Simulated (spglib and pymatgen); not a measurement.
**Pr2Ga3Cu structure problem**

Given:

```xyz
6
Lattice="4.4008 0.0000 0.0000 -2.2004 3.8112 0.0000 0.0000 0.0000 7.8746" Properties=species:S:1:pos:R:3 pbc="T T T"
Pr     0.0000     2.5408     5.7698
Pr     0.0000     2.5408     2.0800
Ga     2.2004     1.2704     3.8188
Ga     2.2004     1.2704     0.2824
Ga     0.0000     0.0000     7.6092
Cu     0.0000     0.0000     4.0636
```

### Question
Determine the space group and list the independent atoms.

### Answer
Trigonal, point group 3m, Pearson symbol hP6; the primitive cell holds 6 atoms. Sites, in one of the equivalent choices of origin:

Space group P3m1 (No. 156); a = 4.401 Å, b = 4.401 Å, c = 7.875 Å, α = 90.00°, β = 90.00°, γ = 120.00°

```json
[
 {"atom": "Pr", "site": "1b", "symmetry": "3m.", "x": "0.3333", "y": "0.6667", "z": "0.7327"},
 {"atom": "Pr", "site": "1b", "symmetry": "3m.", "x": "0.3333", "y": "0.6667", "z": "0.2641"},
 {"atom": "Ga", "site": "1c", "symmetry": "3m.", "x": "0.6667", "y": "0.3333", "z": "0.4849"},
 {"atom": "Ga", "site": "1c", "symmetry": "3m.", "x": "0.6667", "y": "0.3333", "z": "0.0359"},
 {"atom": "Ga", "site": "1a", "symmetry": "3m.", "x": "0.0000", "y": "0.0000", "z": "0.9663"},
 {"atom": "Cu", "site": "1a", "symmetry": "3m.", "x": "0.0000", "y": "0.0000", "z": "0.5160"}
]
```

The structure is the DFT-relaxed one (GGA, GGA+U or r2SCAN) of Materials Project entry mp-1219849. Worked out with spglib and pymatgen to 0.01 Å.
